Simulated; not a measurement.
# (AlSb)2(CdSe)1 [001] superlattice, started as zinc blende: phonons and vibrational spectra, part 2 of 2

Task: relax (AlSb)2(CdSe)1 [001] superlattice, started as zinc blende, then find its harmonic phonons.

DFT PBE, scalar-relativistic, plane waves, PAW.

So far. Step 4 (Relaxing to small forces for the phonons): The largest force component left is 0.28 meV/Å and the pressure is 0.000 GPa, within the tolerances set. The cell now holds 30.04 Å³/atom. The relaxed cell has a, b, c = 4.401, 4.402, 18.609 Å (conventional setting).

The structure was built from a prototype and need not be the compound's stable phase.

## (5) Zone-centre response

The zone centre is the only wavevector solved here; it holds the modes that light can see, as far as symmetry allows. No field response is asked, since the mesh shows no gap.

input.yaml reads:

```yaml
crystal:
  lattice:
    - [3.1127183221, 3.1127183221, 0.0]
    - [-3.1120133409, 3.1120133409, 0.0]
    - [3.1123658315, 0.0003524906, 9.3047270529]
  atoms:
    - { symbol: Al, position: [0.0013941407, -0.0013941407, -0.0027882814] }
    - { symbol: Al, position: [0.3354910882, 0.6645089118, 0.3290178237] }
    - { symbol: Cd, position: [0.6649857116, 0.3350142884, 0.6700285767] }
    - { symbol: Sb, position: [0.4206576408, 0.0793423592, 0.1586847184] }
    - { symbol: Sb, position: [0.7547913674, 0.7452086326, 0.4904172651] }
    - { symbol: Se, position: [0.0726800513, 0.4273199487, 0.8546398974] }
kpoints:
  mp_grid: { grid: [8, 8, 8] }
hamiltonian:
  xc: pbe
scf:
  occupations: { method: methfessel_paxton, width: 0.2 }
output:
  eigenvalues: true
phonons:
  method: dfpt
```

Command:

```
$ dft run input.yaml --threads 4 --pin off --max-ram 14336MiB --backend cpu --events-out ev --progress --plain --runs-dir out
```

Numbers of over 12 decimals in the logs are rounded to 6 here.

What it wrote:

```text
Warning: crystal.symmetry: narrowed to the stabiliser of the run's FFT grids — unitary ops 4 → 1. A phonons.method: dfpt run fills in the rows of the dynamical matrix that it does not solve by its symmetry operations, which is exact only for operations that map its FFT grids onto themselves: filled in by any other, the frequencies could depend on the order in which like atoms are typed, or, by more than the grids' own error, on where the crystal sits among the grids' points. Excluded: 3 operations. The run can therefore solve more perturbations, solve them on more k-points, or both, and cost more. [rest of the remark cut]
[...]
Crystal: 6 atoms, lattice volume = 180.266 Å³
Basis set: ecut = 420 eV, 3575 PW (Γ), exchange–correlation on 60×60×144 points (8 copies of the dense FFT grid, shifted against one another)
Bands: 44, of which v1, the nominal top of the filled ones, is band 36 counted from 1 (35 counted from 0)
Symmetry: 4 space group operations
k-points: 260 of 512 (irreducible under 1 space group operation, time reversal used)
[...]
SCF iter   1: F=—  HF=-27769.217918 eV  |F-HF|=—  |Δ(HF+E_count)|=         —  Δρ=1.82e-3  dr2=1.74e-2  ethr=1.77e-3  ⟨swp⟩=6.9  Hψ=44789  notcnv=0
[...]
SCF iter  11: F=-27769.216791 eV  HF=-27769.216791 eV  |F-HF|=7.28e-12  |Δ(HF+E_count)|=  4.37e-11  S|Δr|=    0.00e0  Δρ=4.32e-8  dr2=2.95e-12  ethr=1.00e-12  ⟨swp⟩=11.8  Hψ=59652  notcnv=0
SCF 1 converged in 11 iterations: F = -27769.216791 eV  dr2 = 2.95e-12
[...]
DFPT response loops at Γ: preconditioner auto → Kerker (q_TF=auto, 2.341 Å⁻¹) (partly filled bands, converged f_vac=0.068); β = 1.00, the filter's whole step (`scf.mixing.beta` (0.50) is not read by the response loops under this deck's `scf.mixing.preconditioner`; to damp them name `kerker` or `kerker_dos`, under which they read `scf.mixing.beta`, and type it under 1.00, their step now; both keys bind the ground state too); Broyden in place of MSR1
SCF converged after 11 iterations
[...]
Free energy (F): -27769.216791 eV
[...]
Internal energy: -27769.214606 eV  (E = F + TS)
E sigma→0 (E₀):  -27769.216244 eV
Entropy (-TS):   -0.002185 eV (-0.364 meV/atom)
Fermi energy:    6.902245 eV
Step filling:    the computed levels leave a gap of 0.0000 eV = 0.0 smearing widths at the electron count; against every level under it full and every level over it empty, smearing changes F+E_penalty+E_count by -1.577 meV and its σ→0 estimate by -1.031 meV
[...]
--- Band table (eV; the first three rows and the last of 260) ---
  k-point 0: bands = [... 32 lower, 4.9617, 5.8193, 6.1119, 6.6490, 6.8196, 7.9395, 8.0670, 8.8649, ... 4 higher]
  k-point 1: bands = [... 32 lower, 4.9777, 5.5527, 6.0656, 6.7847, 6.8586, 7.9320, 8.1204, 8.8631, ... 4 higher]
  k-point 2: bands = [... 32 lower, 5.0178, 5.0682, 5.9435, 6.7012, 7.1430, 7.9379, 8.2560, 8.8884, ... 4 higher]
  k-point 259: bands = [... 32 lower, 3.8623, 3.9134, 4.3410, 4.6615, 7.9657, 8.2475, 9.0835, 9.4140, ... 4 higher]
--- Phonons (Γ-DFPT): 18 representative perturbations + reference, on 260 of 512 k-points (Σ response iterations 60) ---
  ASR residual: 4.165e-5 → 0.000e0 eV/Å²; symmetrization residual: 2.468e-5 eV/Å²
  The last average, over the group as it would stand without the narrowing to the FFT grids, took up to 1.536e-5 eV/Å² of the zone centre's force constants
  ASR residual per site (eV/Å²): 3.00e-5 3.34e-5 1.88e-5 3.88e-5 4.16e-5 3.35e-5
  Γ frequencies (cm⁻¹): 0.00 0.00 0.00 37.86 42.86 60.76 72.05 106.60 126.19 127.74 155.77 168.74 205.44 271.61 296.59 296.62 311.86 322.33
  non-analytic LO–TO correction: not included (Born effective charges unavailable; polar crystals: no LO–TO splitting at Γ)
```

The job ended after 18 min (4 threads of Arm Neoverse V1, shared host; peak memory 6 GiB; 71 min of CPU time).

This step gave:

```
sum-rule residual before enforcement                    : 4.16e-5 eV/Å²
point group                                             : mm2
highest optical mode at the zone centre (no LO-TO term) : 322.3 cm⁻¹
lowest optical zone-centre mode                         : 37.86 cm⁻¹
```

Patterns of degenerate modes are one choice out of their space. The modes at Γ (shares of kinetic energy by element, %):

| mode | frequency (cm⁻¹) | symmetry | Al % | Cd % | Sb % | Se % |
| --- | --- | --- | --- | --- | --- | --- |
| 1 | 0.0 | acoustic | 11 | 23 | 50 | 16 |
| 2 | 0.0 | acoustic | 11 | 23 | 50 | 16 |
| 3 | 0.0 | acoustic | 11 | 23 | 50 | 16 |
| 4 | 37.9 | B1 | 10 | 30 | 50 | 11 |
| 5 | 42.9 | B2 | 7 | 53 | 32 | 8 |
| 6 | 60.8 | B2 | 17 | 3 | 79 | 0 |
| 7 | 72.0 | B1 | 27 | 0 | 28 | 45 |
| 8 | 106.6 | A1 | 5 | 43 | 51 | 1 |
| 9 | 126.2 | A1 | 6 | 4 | 38 | 52 |
| 10 | 127.7 | B2 | 0 | 21 | 4 | 76 |
| 11 | 155.8 | A1 | 0 | 30 | 45 | 25 |
| 12 | 168.7 | B1 | 0 | 47 | 53 | 0 |
| 13 | 205.4 | B1 | 72 | 0 | 0 | 28 |
| 14 | 271.6 | B1 | 80 | 0 | 20 | 0 |
| 15 | 296.6 | not assigned | 85 | 0 | 13 | 3 |
| 16 | 296.6 | not assigned | 82 | 0 | 18 | 0 |
| 17 | 311.9 | B2 | 82 | 0 | 17 | 0 |
| 18 | 322.3 | A1 | 94 | 0 | 4 | 3 |

Displacements in mode 4 (37.9 cm⁻¹), the largest set to 1:
```
Al1 -0.83  0.83  0.00
Al2 -0.86  0.86  0.00
Cd3  1.00 -1.00  0.00
Sb4 -0.92  0.92  0.00
Sb5  0.84 -0.84  0.00
Se6 -0.72  0.72  0.00
```

Displacements in mode 7 (72.0 cm⁻¹), the largest set to 1:
```
Al1 -1.00  1.00  0.00
Al2  0.72 -0.72  0.00
Cd3  0.03 -0.03  0.00
Sb4  0.60 -0.60  0.00
Sb5  0.05 -0.05  0.00
Se6 -0.94  0.94  0.00
```

Before it was imposed, the acoustic sum rule was missed by 4.2e-5 eV/Å². Small misses are needed for a sound result but don't prove that mesh and cutoff are converged. The lowest optical mode is real, 37.9 cm⁻¹.

## (6) Isotope substitution, element Cd, natural mass 112.414 amu

An isotope changes the mass and not the force constants, so no new electronic calculation is needed; the shifts show which modes move this element.

The same force constants with the mass of Cd changed from 112.414 to 115.905 u (phonopy, no LO-TO term). Both lists are sorted by frequency; levels can cross, so a row need not hold one and the same mode. Modes under 3 cm⁻¹ are left out. Isotope shifts, by row:

| q | rank | natural mass (cm⁻¹) | changed mass (cm⁻¹) |
| --- | --- | --- | --- |
| 0 0 0 | 4 | 37.86 | 37.69 |
| 0 0 0 | 5 | 42.86 | 42.52 |
| 0 0 0 | 6 | 60.76 | 60.73 |
| 0 0 0 | 7 | 72.05 | 72.04 |
| 0 0 0 | 8 | 106.6 | 105.9 |
| 0 0 0 | 9 | 126.2 | 126.1 |
| 0 0 0 | 10 | 127.7 | 127.3 |
| 0 0 0 | 11 | 155.8 | 155.1 |
| 0 0 0 | 12 | 168.7 | 167.6 |
| 0 0 0 | 13 | 205.4 | 205.4 |
| 0 0 0 | 14 | 271.6 | 271.6 |
| 0 0 0 | 15 | 296.6 | 296.6 |
| 0 0 0 | 16 | 296.6 | 296.6 |
| 0 0 0 | 17 | 311.9 | 311.9 |
| 0 0 0 | 18 | 322.3 | 322.3 |

A mode of this element alone would shift by -1.52 %. The highest zone-centre frequency without the field goes from 322.3 to 322.3 cm⁻¹ (+0.0 %). The product of the frequency ratios over all optical modes at Γ is 0.965; the product rule, (m/m′)^(3k/2) (M′/M)^(3/2) with k = 1 such atoms and M the mass of the cell, gives 0.965.

## (7) Isotope substitution, element Sb, natural mass 121.76 amu

The same for Sb, from 121.76 to 122.90 u.

The same force constants with the mass of Sb changed from 121.760 to 122.904 u (phonopy, no LO-TO term). Both lists are sorted by frequency; levels can cross, so a row need not hold one and the same mode. Modes under 3 cm⁻¹ are left out. Isotope shifts, by row:

| q | rank | natural mass (cm⁻¹) | changed mass (cm⁻¹) |
| --- | --- | --- | --- |
| 0 0 0 | 4 | 37.86 | 37.78 |
| 0 0 0 | 5 | 42.86 | 42.8 |
| 0 0 0 | 6 | 60.76 | 60.53 |
| 0 0 0 | 7 | 72.05 | 71.95 |
| 0 0 0 | 8 | 106.6 | 106.3 |
| 0 0 0 | 9 | 126.2 | 126 |
| 0 0 0 | 10 | 127.7 | 127.7 |
| 0 0 0 | 11 | 155.8 | 155.4 |
| 0 0 0 | 12 | 168.7 | 168.3 |
| 0 0 0 | 13 | 205.4 | 205.4 |
| 0 0 0 | 14 | 271.6 | 271.4 |
| 0 0 0 | 15 | 296.6 | 296.4 |
| 0 0 0 | 16 | 296.6 | 296.4 |
| 0 0 0 | 17 | 311.9 | 311.6 |
| 0 0 0 | 18 | 322.3 | 322.3 |

A mode of this element alone would shift by -0.47 %. The highest zone-centre frequency without the field goes from 322.3 to 322.3 cm⁻¹ (-0.0 %). The product of the frequency ratios over all optical modes at Γ is 0.979; the product rule, (m/m′)^(3k/2) (M′/M)^(3/2) with k = 2 such atoms and M the mass of the cell, gives 0.979.

## (8) Isotope substitution, element Se, natural mass 78.971 amu

The same for Se, from 78.97 to 81.92 u.

A mode of this element alone would shift by -1.81 %. The highest zone-centre frequency without the field goes from 322.3 to 322.2 cm⁻¹ (-0.0 %). The product of the frequency ratios over all optical modes at Γ is 0.955; the product rule, (m/m′)^(3k/2) (M′/M)^(3/2) with k = 1 such atoms and M the mass of the cell, gives 0.955.

## (9) Results

```json
{
  "space group after relaxation (within 0.01 Å)": "Imm2",
  "volume per atom": "30.0 Å³",
  "electronic character": "no gap on this mesh",
  "highest optical mode at the zone centre (no LO-TO term)": "322 cm⁻¹",
  "lowest optical zone-centre mode": "37.9 cm⁻¹",
  "imaginary modes at Γ (the only wavevector solved)": "none"
}
```

The structure is stable against zone-centre distortions, since no mode there is imaginary; other wavevectors were not solved, so zone-boundary instabilities are untested. The optical modes at Γ span 38 to 322 cm⁻¹. No dispersion was computed. The highest mode in this list at Γ, 322.3 cm⁻¹, is mostly motion of Al (94 % of the kinetic energy). With no gap, or one that is small against the smearing, the frequencies hang on the k mesh and the smearing, most of all near Kohn anomalies. A semilocal functional can close a gap that the real compound would have, so the metallic treatment may be an artefact of the level. Spin-orbit coupling is left out, which can matter for the heavy elements here. The starting cell was built on a prototype and not taken from a measurement, so the phase need not exist. These are harmonic frequencies at zero temperature: anharmonic shifts, linewidths and thermal expansion are left out.

[Logs are printed without paths, hosts, clocks, repeated set-up lines and the standing remarks that a program may print on its own settings, such as how far it seeks lower states.]

[Hosts, paths, dates, database ids (printed as entryN), source tags and the programs' standing remarks are cut or masked in the printed files.]
